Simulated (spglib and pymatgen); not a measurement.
Simulated powder pattern, Co Kα, λ = 1.79026 Å (kinematic, ideal powder, no thermal factors, no anomalous dispersion; the 14 strongest lines at most, above 1 %, up to 2θ = 90°):

```json
[
 {"2θ (°)": "20.20", "I/Imax (%)": "31"},
 {"2θ (°)": "27.88", "I/Imax (%)": "30"},
 {"2θ (°)": "28.95", "I/Imax (%)": "74"},
 {"2θ (°)": "36.23", "I/Imax (%)": "42"},
 {"2θ (°)": "41.75", "I/Imax (%)": "25"},
 {"2θ (°)": "45.06", "I/Imax (%)": "34"},
 {"2θ (°)": "46.32", "I/Imax (%)": "74"},
 {"2θ (°)": "46.80", "I/Imax (%)": "55"},
 {"2θ (°)": "47.24", "I/Imax (%)": "69"},
 {"2θ (°)": "50.00", "I/Imax (%)": "100"},
 {"2θ (°)": "50.96", "I/Imax (%)": "32"},
 {"2θ (°)": "51.96", "I/Imax (%)": "48"},
 {"2θ (°)": "69.99", "I/Imax (%)": "26"},
 {"2θ (°)": "82.25", "I/Imax (%)": "25"}
]
```

Q: To which candidate does the pattern belong?
A. Yb(FeSi)2, I4/mmm (No. 139), a = b = 3.9793 Å, c = 9.4855 Å, α = β = γ = 90.00°
B. Hf5Si3N, P6₃/mcm (No. 193), a = b = 7.7872 Å, c = 5.5186 Å, α = β = 90.00°, γ = 120.00°
C. Hf2Cr4Si5, Ibam (No. 72), a = 7.5143 Å, b = 15.9497 Å, c = 4.8871 Å, α = β = γ = 90.00°
D. Hf(FeSi)2, Pbcm (No. 57), a = 7.4303 Å, b = 7.0267 Å, c = 5.0237 Å, α = β = γ = 90.00°

A: D, Hf(FeSi)2, Pbcm (No. 57), a = 7.4303 Å, b = 7.0267 Å, c = 5.0237 Å, α = β = γ = 90.00°

Other candidates: Hf5Si3N, DFT-relaxed, Materials Project mp-1212442; Hf2Cr4Si5, DFT-relaxed, Materials Project mp-1212482; Yb(FeSi)2, DFT-relaxed, Materials Project mp-2866.

Coordinates from mp-504741 of the Materials Project (computed, not measured). (spglib and pymatgen; tolerance 0.01 Å.)
